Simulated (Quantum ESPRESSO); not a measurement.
Quadrupole interaction in K2NaGaCl6

```yaml
crystal:
  lattice:
    - [0.00000, 5.13118, 5.13118]
    - [5.13118, 0.00000, 5.13118]
    - [5.13118, 5.13118, 0.00000]
  atoms:
    - { symbol: K, position: [0.75000, 0.75000, 0.75000] }
    - { symbol: K, position: [0.25000, 0.25000, 0.25000] }
    - { symbol: Na, position: [0.50000, 0.50000, 0.50000] }
    - { symbol: Ga, position: [0.00000, 0.00000, 0.00000] }
    - { symbol: Cl, position: [0.76700, 0.23300, 0.23300] }
    - { symbol: Cl, position: [0.23300, 0.76700, 0.76700] }
    - { symbol: Cl, position: [0.23300, 0.76700, 0.23300] }
    - { symbol: Cl, position: [0.76700, 0.23300, 0.76700] }
    - { symbol: Cl, position: [0.23300, 0.23300, 0.76700] }
    - { symbol: Cl, position: [0.76700, 0.76700, 0.23300] }
```
The cell comes from the Materials Project (a computed structure). It is K2NaGaCl6 in Fm-3m; whether this form has been observed was not checked. Stability against distortions was not tested.

Convention: |Vzz| is the largest principal value, η_Q = (Vxx − Vyy)/Vzz, |C_Q| = |eQVzz/h|. Cores are frozen. Against all-electron runs on small test molecules, this scheme's |Vzz| missed by −3 to −9 % on Cl. Static lattice: thermal averaging is not included.

Quadrupole moments taken as inputs (sizes, barn, from the tables of PySCF and pymatgen): ³⁹K 0.0585, ²³Na 0.104, ⁶⁹Ga 0.171, ³⁵Cl 0.0817.

**Question.** What do the calculations give at each independent site (field gradients by a PBE PAW density (pw.x of a modified build of Quantum ESPRESSO, JTH datasets) with the all-electron reconstruction of Petrilli and co-workers, 30 Ha, k-mesh 4×4×4 through Γ)?

**Answer.** 
| site | site symmetry | Vzz (10²¹ V/m²) | η_Q | ∣C_Q∣ (MHz) |
|---|---|---|---|---|
| K (atoms 1, 2) | -43m | 0 | – | 0 (³⁹K) |
| Na (atom 3) | m-3m | 0 | – | 0 (²³Na) |
| Ga (atom 4) | m-3m | 0 | – | 0 (⁶⁹Ga) |
| Cl (atoms 5, 6, 7, 8, 9, 10) | 4mm | 13.53 | 0.00 | 26.7 (³⁵Cl) |
